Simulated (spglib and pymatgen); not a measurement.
```cif
data_Cr4La4S12
_chemical_formula_sum 'La4 Cr4 S12'
_space_group_name_H-M_alt 'Pnma'
_space_group_IT_number 62
_space_group_name_Hall '-P 2ac 2n'
_cell_length_a 7.90286
_cell_length_b 3.81736
_cell_length_c 13.17596
_cell_angle_alpha 90.000
_cell_angle_beta 90.000
_cell_angle_gamma 90.000
loop_
_atom_site_label
_atom_site_type_symbol
_atom_site_symmetry_multiplicity
_atom_site_Wyckoff_symbol
_atom_site_fract_x
_atom_site_fract_y
_atom_site_fract_z
_atom_site_occupancy
La1 La 4 c 0.08697 0.25000 0.17162 1
Cr1 Cr 4 c 0.16024 0.75000 0.44742 1
S1 S 4 c 0.48732 0.25000 0.10500 1
S2 S 4 c 0.16405 0.75000 0.00561 1
S3 S 4 c 0.19647 0.25000 0.78791 1
```

Q: What layers does a cut along (011) meet, and what is the surface unit cell?

A: Surface mesh 7.903 Å × 13.718 Å, angle 90.0°, area 108.41 Å². The stacking repeats (up to a lateral shift) every 3.667 Å. Layers (atoms within 0.1 Å grouped), per mesh:

```csv
layer,height (Å),atoms,gap to next (Å)
1,0.00,Cr2,0.17
2,0.17,S2,0.41
3,0.58,S2,0.24
4,0.82,La2,0.57
5,1.40,La2,0.24
6,1.64,S2,0.41
7,2.05,S2,0.17
8,2.22,Cr2,0.58
9,2.80,S2,0.28
10,3.08,S2,0.58
```

Structure: Materials Project mp-10328, relaxed with DFT. By spglib and pymatgen, symprec 0.01 Å.
